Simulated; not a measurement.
A set of related cells and their density of states at the Fermi level.

Cell A: B (R-3m), 12 atoms in the cell, k-point mesh 8×8×8 on the run's own vectors.
```xyz
12
Lattice="-2.4492 4.2421 0.0000 -4.8984 0.0000 0.0000 -2.4492 1.4140 4.1819" Properties=species:S:1:pos:R:3 pbc="T T T"
B     -2.4492     3.2347     1.3607
B     -7.3475     2.4214     2.8212
B     -0.8724     0.5037     1.3607
B     -8.9243     5.1524     2.8212
B     -4.0259     0.5037     1.3607
B     -5.7708     5.1524     2.8212
B     -4.8984     3.9864     3.8779
B     -4.8984     1.6697     0.3040
B     -3.8952     2.2489     3.8779
B     -5.9015     3.4072     0.3040
B     -5.9015     2.2489     3.8779
B     -3.8952     3.4072     0.3040
```

Cell B: Al (R-3m), 12 atoms in the cell; this is a cell whose start was taken from, or built on, an entry of a structure database, and that this text hasn't matched to a measured one, k-point mesh 8×8×8 on the run's own vectors.
```yaml
crystal:
  lattice:
    - [-3.55914, 6.16462, 0.00000]
    - [-7.11829, 0.00000, 0.00000]
    - [-3.55914, 2.05487, 6.48001]
  atoms:
    - { symbol: Al, position: [0.97985, 0.35869, 0.68160] }
    - { symbol: Al, position: [0.02015, 0.64131, 0.31840] }
    - { symbol: Al, position: [0.97985, 0.97985, 0.68160] }
    - { symbol: Al, position: [0.02015, 0.02015, 0.31840] }
    - { symbol: Al, position: [0.35869, 0.97985, 0.68160] }
    - { symbol: Al, position: [0.64131, 0.02015, 0.31840] }
    - { symbol: Al, position: [0.77093, 0.38282, 0.07531] }
    - { symbol: Al, position: [0.22907, 0.61718, 0.92469] }
    - { symbol: Al, position: [0.77093, 0.77093, 0.07531] }
    - { symbol: Al, position: [0.22907, 0.22907, 0.92469] }
    - { symbol: Al, position: [0.38282, 0.77093, 0.07531] }
    - { symbol: Al, position: [0.61718, 0.22907, 0.92469] }
```

Computed with an electronic-structure code (plane waves, PAW), its PAW set soft_1, cutoff 500 eV. The structures are at rest with PBE; other levels are single points on them. Neutral cells; Fermi-Dirac smearing of at most 0.10 eV in the solids, energies taken to zero width. The lattices are those relaxed with PBE, so at other levels the solids can be strained. The structures are the rest points that the relaxations reached, not proven lowest. A dispersion term ran beside these levels; it doesn't touch the electrons. Both spins, broadened by a Gaussian of 0.2 eV on the run's mesh.

Predict the density of states at the Fermi level (states/eV per atom) of each cell with r2SCAN.


| system | r2SCAN |
|---|---|
| A | 0 (gapped) |
| B | 0.16 |

With r2SCAN the value of B exceeds that of A by 0.16 states/eV per atom.

The program is a code for electronic structure.
